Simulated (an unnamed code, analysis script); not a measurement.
## EuO: spin spirals and exchange: the collinear state

unnamed code; unnamed-code DFT, two collinear spin channels, from typed moments; PBEsol+U, PAW set soft_1; PAW set soft_1.

The work starts on two spin channels, which tell the size of the moments.

The input, input.yaml:

```yaml
crystal:
  lattice:
    - [0.0, 2.57195, 2.57195]
    - [2.57195, 0.0, 2.57195]
    - [2.57195, 2.57195, 0.0]
  atoms:
    - { symbol: Eu, position: [0.0, 0.0, 0.0], spin: 7.0 }
    - { symbol: O, position: [0.5, 0.5, 0.5] }
magnetization:
  spin_polarized: true
kpoints:
  mp_grid: { grid: [10, 10, 10] }
hamiltonian:
  xc: pbesol
  hubbard:
    projectors: ortho-atomic
    sites: [{ species: Eu, l: f, u_eff: 6.0 }]
  pseudopotentials: { kind: paw, paw: { folder: soft_1 }, xc_functional: pbe }
scf:
  occupations: { method: fermi_dirac, width: 0.05 }
  max_iter: 120
  convergence: { dr2_threshold: 1.0e-08 }
output:
  write_density: true
  write_potential: true
  elf: true
  volumetric_format: npy
```

Command:

```
$ dft run input.yaml --threads 1 --pin off --max-ram 2816MiB --backend cpu --events-out ev --progress --plain --runs-dir out
```

Each spiral starts from these moments, tilted 90° from the rotation axis z (a flat spiral), and is free to relax. Spin–orbit coupling is switched off, so the energy does not depend on how the axis lies in the crystal. The folder named start holds the saved collinear state, from which each run begins.

The runs on spinors take the mesh 8×8×8.

**Question.** What does this run give for the spin moment in the atom's sphere?

By Hund's rule a half-filled 4f shell holds seven parallel spins, so Eu carries about 7 μB. The site moments add up to 6.66 μB, near the cell's 7.00 μB; the rest lies between the atoms.

Valence density in the ac plane of the conventional cell at fractional y = 0.000, with atoms of Eu and O within 0.2 Å of it. It is the smooth field of the valence electrons, not physical close to the nuclei.

ELF in the ac plane of the conventional cell at fractional y = 0.000, with atoms of Eu and O within 0.2 Å of it.

Spin moment in the atom's sphere by atom:

```csv
atom,spin moment in the atom's sphere (μB)
Eu1,6.75
O2,-0.09
```

Tables count atoms from 1; parts of the log count from 0.

Spin density in the ac plane of the conventional cell at fractional y = 0.000, with atoms of Eu and O within 0.2 Å of it.

Ten even steps from '_' (0 e/Å³) to '@' (13 e/Å³), each cell a mean:
```
##::____________________..++
..________________________..
____________________________
____________________________
____________________________
____________::--..__________
__________..##@@--__________
__________..++##::__________
____________....____________
____________________________
____________________________
____________________________
--..______________________::
@@--____________________..##
```
Columns run along a (5.1 Å), rows up along c (5.1 Å), edges of the conventional cell, whose origin can differ from the input's. Atoms in or near the plane, at fractional coordinates: Eu at (0.00, 0.00), Eu at (0.50, 0.50), O at (0.50, 0.00), O at (0.00, 0.50).

Ten even steps from '_' (0 e/Å³) to '@' (15 e/Å³), each cell a mean:
```
##--________::--..______::**
::..__________..__________::
____________________________
____________________________
______________..____________
::________..--==::________..
==::______::##@@==..____..--
--..______::**##--________::
..__________::::..__________
____________________________
____________________________
..__________________________
==::________..::________..--
@@==..____..--==::______::##
```
Columns run along a (5.1 Å), rows up along c (5.1 Å), edges of the conventional cell, whose origin can differ from the input's. Atoms in or near the plane, at fractional coordinates: Eu at (0.00, 0.00), Eu at (0.50, 0.50), O at (0.50, 0.00), O at (0.00, 0.50).

Ten even steps from '0' (0.05) to '9' (0.78), each cell a mean:
```
48724987971585
98513899951378
54101344320035
11000122100011
76401578630257
99614887861399
69715941782497
79715854872498
99513789851389
43200355410134
21000111100012
86302577640157
78613999961488
17824976971594
```
Columns run along a (5.1 Å), rows up along c (5.1 Å), edges of the conventional cell, whose origin can differ from the input's. Atoms in or near the plane, at fractional coordinates: Eu at (0.00, 0.00), Eu at (0.50, 0.50), O at (0.50, 0.00), O at (0.00, 0.50).

Measured cost of this study's runs, whether or not they are used above (unnamed code, EuO, 2 atoms, cutoff 420 eV), on shared hosts:

| run | level | k-mesh | hardware | runs | wall time |
| --- | --- | --- | --- | --- | --- |
| SCF | PBEsol+U, spin-polarised | 10×10×10 | 1 thread of Arm Neoverse V1 | 1 | 11 s |
| SCF, from a saved state | PBEsol+U, spin spiral | 8×8×8 | 1 thread of Arm Neoverse V1 | 10 | 6.6 to 11 min each |
| SCF (altered settings) | PBEsol+U, spin spiral | 8×8×8 | 4 threads of Arm Neoverse V1 | 1 | 3.3 min |

Each time is that of one step. Some steps read the files of earlier runs, which need not all be listed here.

[Logs and program files are shortened in this print: banners, set-up blocks, solver, clock and traceback lines can be left out without a mark of their own.]

[Logs are printed without paths, hosts, clocks, repeated set-up lines and the standing remarks that a program may print on its own settings, such as how far it seeks lower states.]

[Hosts, paths, dates, database ids (printed as entryN), source tags and the programs' standing remarks are cut or masked in the printed files.]
